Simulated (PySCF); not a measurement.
C2H6BBr, SMILES CCBBr.

Geometry: PBE0-D3(BJ)/def2-SVP. Other conformers were not sampled.

Level of theory: PBE0-D3(BJ)/def2-SVP run with PySCF.

Frequencies are harmonic and unscaled.

Computed normal modes with their intensities:
```
mode  ν (cm⁻¹)  IR (km/mol)  moving atoms (share of kinetic energy)
----  --------  -----------  --------------------------------------
1           55          0.2                  H 36 %, C 30 %, B 29 %
2          201          0.3                  H 62 %, C 19 %, B 14 %
3          215          0.3                  H 53 %, C 28 %, B 17 %
4          296          3.8                 C 52 %, H 25 %, Br 22 %
5          514          0.4                          H 79 %, C 12 %
6          722         51.7                          B 62 %, H 25 %
7          810         17.2                          H 73 %, B 20 %
8          911         24.1                  H 58 %, C 21 %, B 21 %
9          969          2.1                   H 76 %, C 15 %, B 9 %
10        1029         43.4                  H 46 %, C 35 %, B 19 %
11        1055          2.1                  H 63 %, C 25 %, B 12 %
12        1117        109.3                  H 57 %, C 28 %, B 15 %
13        1235          2.4                          H 78 %, C 21 %
14        1340         72.7                  H 44 %, C 44 %, B 12 %
15        1387         12.9                          H 90 %, C 10 %
16        1403          0.8                          H 80 %, C 20 %
17        1472         10.9                                  H 96 %
18        1479          7.5                                  H 97 %
19        2642        102.2                           H 91 %, B 9 %
20        2999         16.9                                  H 94 %
21        3057         29.6                                  H 97 %
22        3102          3.6                           H 92 %, C 8 %
23        3148         16.2                          H 90 %, C 10 %
24        3152         18.4                           H 91 %, C 9 %
```
